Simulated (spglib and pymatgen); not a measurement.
Simulated powder pattern, Fe Kα, λ = 1.93735 Å (kinematic, ideal powder, no thermal factors, no anomalous dispersion; the 14 strongest lines at most, above 1 %, up to 2θ = 90°):

```
2θ (°)  I/Imax (%)
------  ----------
32.62           22
36.00           54
40.85          100
40.92           62
49.22           84
56.89           42
60.30           18
61.62           18
65.88           32
72.17           29
78.71           14
82.62           17
83.38           13
86.40           27
```

Problem. Which structure gives this pattern?
(A) Pr5NiPb3, P6₃/mcm (No. 193), a = b = 9.4159 Å, c = 6.9653 Å, α = β = 90.00°, γ = 120.00°
(B) Pr(NiBi)2, P4/nmm, origin choice 1 (No. 129), a = b = 4.6520 Å, c = 10.3494 Å, α = β = γ = 90.00°
(C) Pr12Ni6Pb, Im-3 (No. 204), a = b = c = 10.1436 Å, α = β = γ = 90.00°
(D) Pr2Ni3Ge5, Ibam (No. 72), a = 9.7889 Å, b = 11.7564 Å, c = 5.9345 Å, α = β = γ = 90.00°

Solution. B, Pr(NiBi)2, P4/nmm, origin choice 1 (No. 129), a = b = 4.6520 Å, c = 10.3494 Å, α = β = γ = 90.00°

Other candidates: Pr12Ni6Pb, DFT-relaxed, Materials Project mp-1210858; Pr2Ni3Ge5, DFT-relaxed, Materials Project mp-1188239; Pr5NiPb3, DFT-relaxed, Materials Project mp-641069.

Structure: Materials Project mp-1080179, relaxed with DFT. (spglib and pymatgen; tolerance 0.01 Å.)
